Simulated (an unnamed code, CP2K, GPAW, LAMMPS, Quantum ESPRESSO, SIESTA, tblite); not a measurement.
# CP2K on glassy 77SiO2-6B2O3-8CaO-8MgO (mol %) (142 atoms): settings against a plane-wave reference, part 2 of 2

Wanted: CP2K inputs and outputs for glassy 77SiO2-6B2O3-8CaO-8MgO (mol %) (142 atoms), checked against a plane-wave reference.

Program: CP2K 2026.2; the method stands at each step. Banners, paths, timers and routine set-up lines are dropped from the logs unmarked, and long logs keep their key lines alone; longer cuts are marked.

So far. Step 2 (PBE, DZVP-UZH, 1200/60 Ry, OT DIIS): Forces lie 9.4 % from the reference's. Step 3 (GFN1-xTB, OT DIIS): Against the first run (9.4 %), the force difference from the reference is 75 % (23 SCF steps against 37); the model has changed, so this is no error of the program alone.

## 4. PBE, DZVP-MOLOPT-SR, 1200/60 Ry, TRS4 filter 1e-05, SCF 1e-06

Method: Kohn-Sham DFT, PBE, GTH-PBE pseudopotentials, Gaussian and plane waves, DZVP-MOLOPT-SR-GTH, linear-scaling purification of the density matrix.

Contents of input.inp:

```
&GLOBAL
  PROJECT cell
  RUN_TYPE ENERGY_FORCE
  PRINT_LEVEL LOW
&END GLOBAL
&FORCE_EVAL
  METHOD QS
  STRESS_TENSOR ANALYTICAL
  &DFT
    BASIS_SET_FILE_NAME BASIS_MOLOPT
    POTENTIAL_FILE_NAME GTH_POTENTIALS
    &MGRID
      CUTOFF 1200
      REL_CUTOFF 60
      NGRIDS 5
    &END MGRID
    &QS
      EPS_DEFAULT 1.0E-10
      LS_SCF T
    &END QS
    &LS_SCF
      PURIFICATION_METHOD TRS4
      EPS_FILTER 1.0E-05
      EPS_SCF 1.0E-06
      MAX_SCF 60
      S_PRECONDITIONER ATOMIC
      MIXING_FRACTION 0.45
      REPORT_ALL_SPARSITIES F
    &END LS_SCF
    &XC
      &XC_FUNCTIONAL PBE
      &END XC_FUNCTIONAL
    &END XC
    &PRINT
      &MULLIKEN ON
      &END MULLIKEN
    &END PRINT
  &END DFT
  &SUBSYS
    &CELL
      A 12.16067 0.00000 0.00000
      B 0.00000 12.16067 0.00000
      C 0.00000 0.00000 12.16067
    &END CELL
    &COORD
[... 142 atom lines left out: the same atoms as in the first run ...]
    &END COORD
    &KIND Si
      BASIS_SET DZVP-MOLOPT-SR-GTH-q4
      POTENTIAL GTH-PBE-q4
    &END KIND
    &KIND B
      BASIS_SET DZVP-MOLOPT-SR-GTH-q3
      POTENTIAL GTH-PBE-q3
    &END KIND
    &KIND Ca
      BASIS_SET DZVP-MOLOPT-SR-GTH-q10
      POTENTIAL GTH-PBE-q10
    &END KIND
    &KIND Mg
      BASIS_SET DZVP-MOLOPT-SR-GTH-q10
      POTENTIAL GTH-PBE-q10
    &END KIND
    &KIND O
      BASIS_SET DZVP-MOLOPT-SR-GTH-q6
      POTENTIAL GTH-PBE-q6
    &END KIND
  &END SUBSYS
  &PRINT
    &FORCES ON
    &END FORCES
    &STRESS_TENSOR ON
    &END STRESS_TENSOR
  &END PRINT
&END FORCE_EVAL
```

Command:

```console
$ OMP_NUM_THREADS=2 cp2k.psmp -i input.inp > output.txt
```

Numbers of over 12 decimals in the logs are rounded to 6 here.

The program printed:

```text
CP2K| version string:                                       CP2K version 2026.2
 CP2K| Input file name                                                 input.inp
 GLOBAL| Basis set file name                                        BASIS_MOLOPT
 GLOBAL| Potential file name                                      GTH_POTENTIALS
 GLOBAL| Run type                                                   ENERGY_FORCE
 GLOBAL| Total number of message passing processes                             1
 GLOBAL| Number of threads for this process                                    2
[... lines left out ...]
 Re-scaling the density matrix to get the right number of electrons
[... lines left out ...]
 SCF run converged in     9 steps.
[... lines left out ...]
     142     O        5          6.469462                             -0.469462
 # Total charge                            792.000072                 -0.000072
 !-----------------------------------------------------------------------------!
 ENERGY| Total FORCE_EVAL ( QS ) energy [hartree]          -2028.212335
 FORCES| Atomic forces [hartree/bohr]
 FORCES|   Atom     x               y               z               |f|
 FORCES|      1  1.27523860E-03  2.61566060E-02 -3.84461729E-02   4.65177653E-02
 FORCES|      2  9.71135149E-02  4.11435873E-02  4.57509868E-02   1.14965135E-01
 FORCES|      3  8.92768526E-03 -2.92953689E-02  5.62656171E-03   3.11380860E-02
[...]
FORCES|    141 -2.43955826E-02 -3.22568479E-02  1.30898270E-02   4.25087315E-02
 FORCES|    142 -1.53946760E-02 -3.12406111E-03 -2.86618389E-04   1.57110776E-02
 FORCES| Sum    -2.41781712E-02 -1.79420328E-02  4.44865272E-03
 FORCES| Total atomic force                                       3.04350294E-02
 STRESS| Analytical stress tensor [bar]
 STRESS|                        x                   y                   z
 STRESS|      x        2.18578796815E+04  -4.76787196954E+03   5.57468074514E+03
 STRESS|      y       -4.76787196954E+03   3.78864422115E+04   5.06392266352E+02
 STRESS|      z        5.57468074514E+03   5.06392266352E+02  -5.15241832570E+03
 STRESS| 1/3 Trace                                             1.81973011891E+04
```

Compared with the plane-wave run:

| Item | Value |
| --- | --- |
| r.m.s. force component | 1.203 eV/Å |
| r.m.s. difference of force components | 120 meV/Å |
| longest difference of force vectors | 871.4 meV/Å |
| force difference over r.m.s. force | 10.3 % |
| slope of forces against the reference's | 1.028 |
| correlation of force components | 0.9954 |
| pressure | 1.82 GPa |
| pressure difference | 0.5001 GPa |

Against the first run (9.4 %), the force difference from the reference is 10 % (9 SCF steps against 37).

The difference per atom is largest on Mg (0.65 eV/Å on average, against 0.19 on B). The forces add up to 1.6 eV/Å instead of zero, usually a sign of too coarse a grid.

## 5. A run with a doubtful setting

Contents of input.inp:

```
&GLOBAL
  PROJECT cell
  RUN_TYPE ENERGY_FORCE
  PRINT_LEVEL LOW
&END GLOBAL
&FORCE_EVAL
  METHOD QS
  STRESS_TENSOR ANALYTICAL
  &DFT
    BASIS_SET_FILE_NAME BASIS_MOLOPT_UZH
    POTENTIAL_FILE_NAME POTENTIAL_UZH
    &MGRID
      CUTOFF 1200
      REL_CUTOFF 60
      NGRIDS 5
    &END MGRID
    &QS
      EPS_DEFAULT 1.0E-12
    &END QS
    &SCF
      SCF_GUESS ATOMIC
      EPS_SCF 1.0E-06
      MAX_SCF 80
      ADDED_MOS 17
      &DIAGONALIZATION
        ALGORITHM STANDARD
      &END DIAGONALIZATION
      &SMEAR ON
        METHOD FERMI_DIRAC
        ELECTRONIC_TEMPERATURE [K] 580
      &END SMEAR
      &MIXING
        METHOD DIRECT_P_MIXING
        ALPHA 1.0
      &END MIXING
      &PRINT
        &RESTART OFF
        &END RESTART
      &END PRINT
    &END SCF
    &XC
      &XC_FUNCTIONAL PBE
      &END XC_FUNCTIONAL
    &END XC
    &PRINT
      &MULLIKEN ON
      &END MULLIKEN
      &HIRSHFELD ON
        SHAPE_FUNCTION DENSITY
      &END HIRSHFELD
      &MO ON
        EIGENVALUES T
        OCCUPATION_NUMBERS T
        MO_INDEX_RANGE 385 408
        &EACH
          QS_SCF 0
        &END EACH
        ADD_LAST NUMERIC
      &END MO
    &END PRINT
  &END DFT
  &SUBSYS
    &CELL
      A 12.16067 0.00000 0.00000
      B 0.00000 12.16067 0.00000
      C 0.00000 0.00000 12.16067
    &END CELL
    &COORD
      SCALED
      Si 0.29333 0.51985 0.58858
      Si 0.74908 0.85171 0.94553
      Si 0.01626 0.26141 0.86366
      Si 0.94054 0.73350 0.80507
      Si 0.67731 0.40033 0.69999
      Si 0.58035 0.88697 0.41761
      Si 0.44433 0.86776 0.20202
      Si 0.67426 0.67683 0.51396
      Si 0.29758 0.18184 0.60026
      Si 0.74386 0.46890 0.91395
      Si 0.67932 0.10184 0.32695
      Si 0.19557 0.27571 0.19866
      Si 0.97538 0.92942 0.65806
      Si 0.21521 0.52914 0.83982
      Si 0.92505 0.17049 0.66907
      Si 0.26729 0.95456 0.68127
      Si 0.39864 0.40235 0.20029
      Si 0.37746 0.69061 0.87402
      Si 0.15219 0.93028 0.91320
      Si 0.51516 0.59272 0.67786
[... 118 atom lines left out ...]
      O 0.48115 0.92995 0.08911
      O 0.36553 0.94817 0.27303
      O 0.95156 0.15012 0.89818
      O 0.18198 0.83930 0.00820
    &END COORD
    &KIND Si
      BASIS_SET DZVP-MOLOPT-PBE-GTH-q4
      POTENTIAL GTH-PBE-q4
    &END KIND
    &KIND B
      BASIS_SET DZVP-MOLOPT-PBE-GTH-q3
      POTENTIAL GTH-PBE-q3
    &END KIND
    &KIND Ca
      BASIS_SET DZVP-MOLOPT-PBE-GTH-q10
      POTENTIAL GTH-PBE-q10
    &END KIND
    &KIND Mg
      BASIS_SET DZVP-MOLOPT-PBE-GTH-q10
      POTENTIAL GTH-PBE-q10
    &END KIND
    &KIND O
      BASIS_SET DZVP-MOLOPT-PBE-GTH-q6
      POTENTIAL GTH-PBE-q6
    &END KIND
  &END SUBSYS
  &PRINT
    &FORCES ON
    &END FORCES
    &STRESS_TENSOR ON
    &END STRESS_TENSOR
  &END PRINT
&END FORCE_EVAL
```

The program printed:

```text
CP2K| version string:                                       CP2K version 2026.2
 CP2K| Input file name                                                 input.inp
 GLOBAL| Basis set file name                                    BASIS_MOLOPT_UZH
 GLOBAL| Potential file name                                       POTENTIAL_UZH
[... lines left out ...]
                        Smear method:                                FERMI_DIRAC
[... lines left out ...]
 Number of electrons:                                                        792
[... lines left out ...]
  Step     Update method    Convergence         Total energy    Change
[... lines left out ...]
  Exchange-correlation energy:                               -545.306665
  Electronic entropic energy:                                  -3.4322e-09
  Fermi energy:                                               -12.684673
  Total energy:                                              9779.842088
  Total energy (extrapolated to T->0):                       9779.842088
 *   ___                                                                       *
 *  /   \                                                                      *
 * [ABORT]                                                                     *
 *  \___/     SCF run NOT converged. To continue the calculation regardless,   *
 *    |             please set the keyword IGNORE_CONVERGENCE_FAILURE.         *
 *  O/|                                                                        *
 * /| |                                                                        *
```

The run stopped without converging, so its numbers are no property of the system. The fault in the input: mixing far too strong (mixer DIRECT_P_MIXING and mixing weight 1.0).

## 6. All runs compared

Differences are against the plane-wave reference, forces as r.m.s. over components; share is that over the reference's r.m.s. force, slope the least-squares factor from reference forces to these. Total energies of different programs have different zeros and aren't compared.

```tsv
run	Δ force, r.m.s. (meV/Å)	share (%)	slope	Δ pressure (GPa)	Δ gap (eV)	cores
reference	-	-	-	-	-	4
CP2K PBE, DZVP-UZH, 1200/60 Ry, OT DIIS	109	9.37	1.026	0.566	-0.0935	2
CP2K GFN1-xTB, OT DIIS	870	74.7	0.691	-14.0	-	1
CP2K PBE, DZVP-MOLOPT-SR, 1200/60 Ry, TRS4 filter 1e-05, SCF 1e-06	120	10.3	1.028	0.500	-	2
```

Symmetry, cutoffs, thresholds, outputs and thread counts weren't matched or tuned between programs.

Mean charges by element (e), by run and scheme:

```tsv
run	scheme	Si	B	Ca	Mg	O
reference	Löwdin	+1.75	+0.60	+1.78	+1.65	-0.79
CP2K PBE, DZVP-UZH, 1200/60 Ry, OT DIIS	Mulliken	+1.10	+0.49	+1.28	+1.37	-0.59
CP2K PBE, DZVP-UZH, 1200/60 Ry, OT DIIS	Hirshfeld	+0.53	+0.25	+0.44	+0.52	-0.28
CP2K GFN1-xTB, OT DIIS	Mulliken	+1.01	+0.99	+1.88	+0.92	-0.60
CP2K PBE, DZVP-MOLOPT-SR, 1200/60 Ry, TRS4 filter 1e-05, SCF 1e-06	Mulliken	+0.87	+0.42	+1.18	+1.35	-0.49
```

The reference's Löwdin charges lack the electrons that the projection spills, 0.072 e an atom on average.

## 7. Outcome

| Item | Value |
| --- | --- |
| nearest in forces | CP2K PBE, DZVP-UZH, 1200/60 Ry, OT DIIS, 9.4 % |

**Reading.** The PBE runs in local orbitals differ by 9.4 % (CP2K PBE, DZVP-UZH, 1200/60 Ry, OT DIIS) to 10 % (CP2K PBE, DZVP-MOLOPT-SR, 1200/60 Ry, TRS4 filter 1e-05, SCF 1e-06); basis, grid and potentials can all enter. Tight binding differs by 75 % (CP2K GFN1-xTB, OT DIIS); it is another model, with fitted parameters of its own, and the xTB methods hold dispersion. CP2K GFN1-xTB, OT DIIS, at 75 %: too far off to be of use; its pressure misses by -14.0 GPa. At the same functional, the gap of CP2K PBE, DZVP-UZH, 1200/60 Ry, OT DIIS lies 0.09 eV below the reference's 2.10 eV. Charges hang on model, scheme and program or settings: among these rows the mean for Ca runs from +0.44 to +1.88 e. Periodic xTB results under one method name differ between programs and library versions. The quench rate of 300 K/ps is many orders above laboratory rates, so the cell is likely richer in defects and strain than a real sample. The network of bonds at the start is that of the classical potential that made the cell, and needn't be the one that DFT or experiment would give. The reference's stress is far from hydrostatic: its diagonal is 1.7, 3.3, -1.0 GPa, compression counted positive. The electronic-structure runs sample only Γ, in a cell whose shortest periodic width is 12 Å.

[Also dropped from logs without a mark: logging warnings of Python, and SIESTA's first energy breakdown and zero terms.]

[Logs are printed without paths, hosts, clocks, repeated set-up lines and the standing remarks that a program may print on its own settings, such as how far it seeks lower states.]

[Hosts, paths, dates, database ids (printed as entryN), source tags and the programs' standing remarks are cut or masked in the printed files.]

[This study's Quantum ESPRESSO runs used version 7.5.]
